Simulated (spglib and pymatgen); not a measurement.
La₂Se₃ structure problem

```cif
data_La32Se48
_chemical_formula_sum 'La32 Se48'
_space_group_name_H-M_alt 'I-42d'
_space_group_IT_number 122
_space_group_name_Hall 'I -4 2bw'
_cell_length_a 9.10945
_cell_length_b 9.10945
_cell_length_c 27.26001
_cell_angle_alpha 90.000
_cell_angle_beta 90.000
_cell_angle_gamma 90.000
loop_
_atom_site_label
_atom_site_type_symbol
_atom_site_symmetry_multiplicity
_atom_site_Wyckoff_symbol
_atom_site_fract_x
_atom_site_fract_y
_atom_site_fract_z
_atom_site_occupancy
La1 La 16 e 0.13750 0.24153 0.28910 1
La2 La 8 c 0.00000 0.00000 0.16561 1
La3 La 8 d 0.37993 0.25000 0.12500 1
Se1 Se 16 e 0.07239 0.18166 0.39514 1
Se2 Se 16 e 0.07031 0.17622 0.06662 1
Se3 Se 16 e 0.42032 0.17141 0.01649 1
```

List the strongest reflections for Cu Kα1 radiation (λ = 1.54056 Å).

Simulated powder pattern, Cu Kα1, λ = 1.54056 Å (kinematic, ideal powder, no thermal factors, no anomalous dispersion; the 30 strongest lines at most, above 1 %, up to 2θ = 90°):

| 2θ (°) | d (Å) | I/Imax (%) | hkl |
|---|---|---|---|
| 10.23 | 8.640 | 11 | (101) |
| 15.20 | 5.824 | 15 | (112) |
| 23.92 | 3.717 | 25 | (213) |
| 23.95 | 3.713 | 23 | (116) |
| 31.02 | 2.881 | 100 | (310) |
| 31.03 | 2.880 | 93 | (303) |
| 31.09 | 2.874 | 85 | (109) |
| 36.90 | 2.434 | 64 | (323) |
| 36.92 | 2.433 | 51 | (316) |
| 36.95 | 2.431 | 69 | (219) |
| 44.44 | 2.037 | 15 | (420) |
| 44.46 | 2.036 | 22 | (406) |
| 44.53 | 2.033 | 18 | (2 0 12) |
| 46.78 | 1.940 | 29 | (329) |
| 48.97 | 1.859 | 23 | (426) |
| 49.03 | 1.856 | 9.8 | (2 2 12) |
| 51.09 | 1.786 | 20 | (433)+(510) |
| 51.13 | 1.785 | 12 | (419) |
| 51.17 | 1.784 | 19 | (3 1 12) |
| 62.84 | 1.478 | 23 | (613) |
| 62.85 | 1.477 | 17 | (536) |
| 62.87 | 1.477 | 11 | (529) |
| 62.95 | 1.475 | 13 | (3 2 15) |
| 63.00 | 1.474 | 13 | (1 1 18) |
| 64.68 | 1.440 | 13 | (606) |
| 66.53 | 1.404 | 15 | (5 1 12) |
| 66.57 | 1.404 | 13 | (4 1 15) |
| 71.79 | 1.314 | 16 | (4 4 12) |
| 76.85 | 1.239 | 11 | (716)+(556) |
| 77.04 | 1.237 | 9.5 | (2 1 21) |

The structure is the DFT-relaxed one (GGA, GGA+U or r2SCAN) of Materials Project entry mp-32798. By spglib and pymatgen, symprec 0.01 Å.
